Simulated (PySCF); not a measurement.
Gas-phase reaction: GeH3 + 3 SiH = H3SiGeH3 + 2 Si

Energies from PySCF, thermal terms from the rigid-rotor harmonic-oscillator model, ideal gas at 1 bar. † marks an energy on the PBE0/def2-TZVP geometry and frequencies; other levels use their own. MP2 freezes the core. 6-31G* has spherical d functions here. Open shells (unrestricted): GeH3 (multiplicity 2), SiH (multiplicity 2), Si (multiplicity 3); the rest are closed-shell singlets. Spin-orbit splitting is ignored; it lowers the true energy and changes the entropy of SiH, Si. B3LYP is the form with VWN-RPA correlation. Ge: all electrons, no relativistic terms. GeH3: computed as isolated molecules; such fragments, hydroxides, amides, oligomers or adducts are transient or little studied in the gas. MP2 isn't extrapolated to the basis-set limit.

M06-2X/def2-TZVP† gives ΔH°(298 K) = -285 kJ.

### Question
What do MP2/def2-TZVPP†, B3LYP/6-31G*, r2SCAN/def2-TZVP† give?

### Answer
MP2/def2-TZVPP†: -355 kJ; B3LYP/6-31G*: -295 kJ; r2SCAN/def2-TZVP†: -328 kJ. For scale, ΔH°(298 K) is -285 kJ at this level, -306 kJ at ωB97M-V/def2-TZVP†, and runs from -355 to -268 kJ over the 20 levels computed.
